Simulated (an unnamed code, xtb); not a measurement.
One start relaxed at several levels (xtb for GFN2-xTB, else the unnamed code in def2-TZVP; the unnamed code runs unrestricted): C2B3, start arrangement: linear chain, atoms in the order C-B-C-B-B.

```xyz
5

C     -0.9830    -2.0837    -2.1932
B     -0.4915    -1.0419    -1.0966
C      0.0000     0.0000     0.0000
B      0.4915     1.0419     1.0966
B      0.9830     2.0837     2.1932
```
Charge 0, spin multiplicity 2.

Bonds are judged by distance (1.2 times the sum of covalent radii, 1.32 for bridging hydrogen, 1.5 where pieces are held stiffly; atoms across a flat four-ring of two O, N, S or halogen bridges, and doubly bridged s-block atoms, are not joined).

The multiplicity alone is fixed; the levels may sit in different spatial states.

```json
[
 {"level": "GFN2-xTB", "first stationary point": "minimum", "lowering from it (kcal/mol)": "0.0", "final structure": "network as at the start; a linear chain C–B–C–B–B", "point group": "C∞v", "B–B bonds (Å)": "1.445", "B–C bonds (Å)": "1.401 to 1.423", "lowest mode (cm⁻¹)": "41", "rough cost (core-s, shared machine)": "-"},
 {"level": "PBE0-D3(BJ)", "first stationary point": "minimum", "lowering from it (kcal/mol)": "0.0", "final structure": "network as at the start; a linear chain C–B–C–B–B", "point group": "C∞v", "B–B bonds (Å)": "1.541", "B–C bonds (Å)": "1.369 to 1.455", "lowest mode (cm⁻¹)": "88", "rough cost (core-s, shared machine)": "200"}
]
```

The multiplicity was held at 2; other spin states were not compared, and one may lie lower.
GFN2-xTB: Another start of this set ends 51.1 kcal/mol lower at this level (three-dimensional, 6 bonds (2 B with 2 neighbours, 1 B with 3 neighbours, 1 C with 2 neighbours, 1 C with 3 neighbours); C1).
GFN2-xTB: This xTB method has no spin polarisation; the multiplicity only sets the occupations.
PBE0-D3(BJ): Another start of this set ends 78.7 kcal/mol lower at this level (planar, 7 bonds (1 B with 2 neighbours, 1 B with 3 neighbours, 1 B with 4 neighbours, 1 C with 2 neighbours, 1 C with 3 neighbours); Cs).
PBE0-D3(BJ): <S²> is 1.98 against 0.75 for a pure state, so the energy is that of a mixture of spin states.
